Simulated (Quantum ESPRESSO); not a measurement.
# Electric field gradients in Cs₂LiSbCl₆

```xyz
10
Lattice="0.0000 5.3322 5.3322 5.3322 0.0000 5.3322 5.3322 5.3322 0.0000" Properties=species:S:1:pos:R:3 pbc="T T T"
Cs     7.9983     7.9983     7.9983
Cs     2.6661     2.6661     2.6661
Li     5.3322     5.3322     5.3322
Sb     0.0000     0.0000     0.0000
Cl     2.6747     5.3322     5.3322
Cl     7.9897     5.3322     5.3322
Cl     5.3322     2.6747     5.3322
Cl     5.3322     7.9897     5.3322
Cl     5.3322     5.3322     2.6747
Cl     5.3322     5.3322     7.9897
```
The cell comes from the Materials Project (a computed structure). It is Cs2LiSbCl6 in Fm-3m; whether this form has been observed was not checked. Stability against distortions was not tested.

Computed: field gradients by the PAW reconstruction of the field gradient on a scalar-relativistic PBE ground state (a modified build of Quantum ESPRESSO, JTH datasets), 25 Ha, k-mesh 4×4×4 through Γ.

```tsv
site	site symmetry	Vzz (10²¹ V/m²)	η_Q	∣C_Q∣ (MHz)
Cs (atoms 1, 2)	-43m	0	–	0 (¹³³Cs)
Li (atom 3)	m-3m	0	–	0 (⁷Li)
Sb (atom 4)	m-3m	0	–	0 (¹²¹Sb)
Cl (atoms 5, 6, 7, 8, 9, 10)	4mm	11.64	0.00	23.0 (³⁵Cl)
```

Quadrupole moments taken as inputs (sizes, barn, from the tables of PySCF and pymatgen): ¹³³Cs 0.00343, ⁷Li 0.0401, ¹²¹Sb 0.543, ³⁵Cl 0.0817.

Principal values are ordered |Vxx| ≤ |Vyy| ≤ |Vzz|, η = (Vxx − Vyy)/Vzz, and C_Q = eQVzz/h is given by its size. Cores are frozen. Against all-electron runs on small test molecules, this scheme's |Vzz| missed by −3 to −9 % on Cl.
